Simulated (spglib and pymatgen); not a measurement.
Space group P6₃mc (No. 186); a = 9.909 Å, b = 9.909 Å, c = 7.604 Å, α = 90.00°, β = 90.00°, γ = 120.00°

```csv
atom,site,symmetry,x,y,z
Sr,6c,.m.,0.2006,0.4013,0.4979
Sr,2b,3m.,0.3333,0.6667,0.0848
Br,6c,.m.,0.5344,0.0688,0.2934
Br,6c,.m.,0.1386,0.2771,0.1128
O,2b,3m.,0.3333,0.6667,0.3980
```

**Question.** Decompose the zone-centre vibrations into irreducible representations and say which are IR or Raman active.

**Answer.** Point group 6mm, 22 atoms in the primitive cell, 66 modes. Γ = 8A1 + 3A2 + 8B1 + 3B2 + 11E1 + 11E2. Acoustic: A1 + E1. IR active: 7A1 + 10E1. Raman active: 7A1 + 10E1 + 11E2. Silent: 3A2 + 8B1 + 3B2. (Labels as in phonopy's character tables, standard setting.)

Structure: Materials Project mp-556049, relaxed with DFT. Worked out with spglib and pymatgen to 0.01 Å.
